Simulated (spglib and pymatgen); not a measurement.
# Ni in P6₃/mmc

```cif
data_Ni2
_chemical_formula_sum 'Ni2'
_space_group_name_H-M_alt 'P63/mmc'
_space_group_IT_number 194
_space_group_name_Hall '-P 6c 2c'
_cell_length_a 2.44802
_cell_length_b 2.44802
_cell_length_c 4.07281
_cell_angle_alpha 90.000
_cell_angle_beta 90.000
_cell_angle_gamma 120.000
loop_
_atom_site_label
_atom_site_type_symbol
_atom_site_symmetry_multiplicity
_atom_site_Wyckoff_symbol
_atom_site_fract_x
_atom_site_fract_y
_atom_site_fract_z
_atom_site_occupancy
Ni1 Ni 2 c 0.33333 0.66667 0.25000 1
```

Decompose the zone-centre vibrations into irreducible representations and say which are IR or Raman active.

Point group 6/mmm, 2 atoms in the primitive cell, 6 modes. Γ = B1g + E2g + A2u + E1u. Acoustic: A2u + E1u. IR active: none. Raman active: E2g. Silent: B1g. (Labels as in phonopy's character tables, standard setting.)

The structure is the DFT-relaxed one (GGA, GGA+U or r2SCAN) of Materials Project entry mp-10257. Worked out with spglib and pymatgen to 0.01 Å.
